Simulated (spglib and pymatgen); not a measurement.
## SmGeRu in Pnma

Space group Pnma (No. 62); a = 7.1571 Å, b = 4.4864 Å, c = 7.0546 Å, α = β = γ = 90.00°

```json
[
 {"atom": "Sm", "site": "4c", "symmetry": ".m.", "x": "0.4764", "y": "0.2500", "z": "0.3134"},
 {"atom": "Ge", "site": "4c", "symmetry": ".m.", "x": "0.1939", "y": "0.7500", "z": "0.3913"},
 {"atom": "Ru", "site": "4c", "symmetry": ".m.", "x": "0.1508", "y": "0.2500", "z": "0.5672"}
]
```

Describe the stacking of atomic layers parallel to (001) and the surface mesh of an ideal cut.

Surface mesh 4.486 Å × 7.157 Å, angle 90.0°, area 32.11 Å². The stacking repeats (up to a lateral shift) every 7.055 Å. Layers (atoms within 0.1 Å grouped), per mesh:

| layer | height (Å) | atoms | gap to next (Å) |
|---|---|---|---|
| 1 | 0.00 | Ru | 0.29 |
| 2 | 0.29 | Ge | 0.55 |
| 3 | 0.84 | Sm | 0.89 |
| 4 | 1.74 | Sm | 0.55 |
| 5 | 2.29 | Ge | 0.29 |
| 6 | 2.58 | Ru | 0.95 |
| 7 | 3.53 | Ru | 0.29 |
| 8 | 3.82 | Ge | 0.55 |
| 9 | 4.37 | Sm | 0.89 |
| 10 | 5.26 | Sm | 0.55 |
| 11 | 5.81 | Ge | 0.29 |
| 12 | 6.11 | Ru | 0.95 |

Coordinates from mp-20655 of the Materials Project (computed, not measured). Worked out with spglib and pymatgen to 0.01 Å.
